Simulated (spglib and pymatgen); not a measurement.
Space group P4/mbm (No. 127); a = b = 8.208 Å, c = 4.791 Å, α = β = γ = 90.00°

```csv
atom,site,symmetry,x,y,z
Tb,2a,4/m..,0.0000,0.0000,0.0000
In,4g,m.2m,0.3751,0.1249,0.0000
Ni,2c,m.mm,0.0000,0.5000,0.5000
Ni,8j,m..,0.2059,0.0637,0.5000
Ni,8k,..m,0.1764,0.3236,0.2479
```

All Tb atoms are moved by 0.15 Å along [110], the rest is kept.

Q: What space group results, and how do the sites split?

A: Orthorhombic, point group mm2 (order 4, from 16), Pearson symbol oS48. (No energy is implied.) Sites in one of the equivalent settings:

Space group Amm2 (No. 38); a = 4.791 Å, b = c = 11.608 Å, α = β = γ = 90.00°

```csv
atom,site,symmetry,x,y,z
Tb,4d,m..,0.0000,0.2500,0.2629
In,2a,mm2,0.0000,0.0000,0.6249
In,2a,mm2,0.0000,0.0000,0.3751
In,4d,m..,0.0000,0.1249,0.0000
Ni,2b,mm2,0.5000,0.0000,0.5000
Ni,2b,mm2,0.5000,0.5000,0.5000
Ni,4e,m..,0.5000,0.3211,0.3848
Ni,4e,m..,0.5000,0.1789,0.1152
Ni,4e,m..,0.5000,0.3848,0.1789
Ni,4e,m..,0.5000,0.1152,0.3211
Ni,4c,.m.,0.2479,0.0000,0.8236
Ni,4c,.m.,0.2479,0.0000,0.1764
Ni,8f,1,0.2479,0.3236,0.0000
```

Structure: Materials Project mp-1191278, relaxed with DFT. (spglib and pymatgen; tolerance 0.01 Å.)
